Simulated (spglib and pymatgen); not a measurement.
# Lu(SiNi)2 structure problem

```cif
data_Lu2Ni4Si4
_chemical_formula_sum 'Lu2 Si4 Ni4'
_space_group_name_H-M_alt 'I4/mmm'
_space_group_IT_number 139
_space_group_name_Hall '-I 4 2'
_cell_length_a 3.88697
_cell_length_b 3.88697
_cell_length_c 9.43027
_cell_angle_alpha 90.000
_cell_angle_beta 90.000
_cell_angle_gamma 90.000
loop_
_atom_site_label
_atom_site_type_symbol
_atom_site_symmetry_multiplicity
_atom_site_Wyckoff_symbol
_atom_site_fract_x
_atom_site_fract_y
_atom_site_fract_z
_atom_site_occupancy
Lu1 Lu 2 a 0.00000 0.00000 0.00000 1
Si1 Si 4 e 0.00000 0.00000 0.37486 1
Ni1 Ni 4 d 0.00000 0.50000 0.25000 1
```

Task: Which lines does a powder of this crystal give with neutron radiation (λ = 1.5401 Å)?

Result: Simulated powder pattern, neutron, λ = 1.5401 Å (kinematic, ideal powder, no thermal factors, coherent scattering alone; the 30 strongest lines at most, above 1 %, up to 2θ = 90°):

```tsv
2θ (°)	d (Å)	I/Imax (%)	hkl
18.80	4.715	22	(002)
32.54	2.749	2.2	(110)
36.73	2.444	23	(103)
37.85	2.375	100	(112)
38.13	2.358	12	(004)
46.68	1.943	58	(200)
50.75	1.797	14	(202)
50.98	1.789	36	(114)
53.98	1.697	12	(105)
58.67	1.572	2.7	(006)
60.82	1.521	20	(213)
61.79	1.500	22	(204)
68.16	1.374	32	(220)
68.72	1.364	38	(116)
71.42	1.319	8.4	(222)
74.09	1.278	15	(215)
77.58	1.229	1.1	(310)
78.12	1.222	7.4	(206)
80.01	1.198	7.0	(303)
80.69	1.189	62	(312)
80.87	1.187	15	(224)
81.58	1.179	13	(008)
89.90	1.090	34	(314)
```

The structure is the DFT-relaxed one (GGA, GGA+U or r2SCAN) of Materials Project entry mp-12100. Worked out with spglib and pymatgen to 0.01 Å.
